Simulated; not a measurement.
Space group I4/mmm (No. 139); a = 3.198 Å, b = 3.198 Å, c = 8.397 Å, α = 90.00°, β = 90.00°, γ = 90.00°

```csv
atom,site,symmetry,x,y,z
Ti,2a,4/mmm,0.0000,0.0000,0.0000
Si,4e,4mm,0.0000,0.0000,0.3268
```

**Question.** What layers does a cut along (001) meet, and what is the surface unit cell?

**Answer.** Surface mesh 3.198 Å × 3.198 Å, angle 90.0°, area 10.23 Å². The stacking repeats (up to a lateral shift) every 4.198 Å. Layers (atoms within 0.1 Å grouped), per mesh:

```json
[
 {"layer": "1", "height (Å)": "0.00", "atoms": "Si", "gap to next (Å)": "1.29"},
 {"layer": "2", "height (Å)": "1.29", "atoms": "Si", "gap to next (Å)": "1.45"},
 {"layer": "3", "height (Å)": "2.74", "atoms": "Ti", "gap to next (Å)": "1.45"}
]
```

Relaxed structure: PBE, not spin-polarised, no dispersion term. The cell is a decorated prototype, which may or may not be a known phase. Analysis: spglib and pymatgen, 0.01 Å.
